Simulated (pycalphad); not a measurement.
Computed with pycalphad from the COST 507 light-alloy database (1999), at 1 atm. These are 1990s assessments: newer ones move some temperatures and phases. Diffusion is slow at the low end, where real alloys seldom reach equilibrium.

Problem. How does the equilibrium phase assembly of Cu-5.25Cr (at.%) change on cooling from 1977 °C to 227 °C?

Solution. 
| T (°C) | phases above | phases below |
|---|---|---|
| 1285.0 | LIQUID | BCC_A2 + LIQUID |
| 1074.8 | BCC_A2 + LIQUID | BCC_A2 + FCC_A1 |
Changes were sought between steps of 50 K, so a narrower field can be missed.

FCC_A1 is fcc; BCC_A2 is bcc.
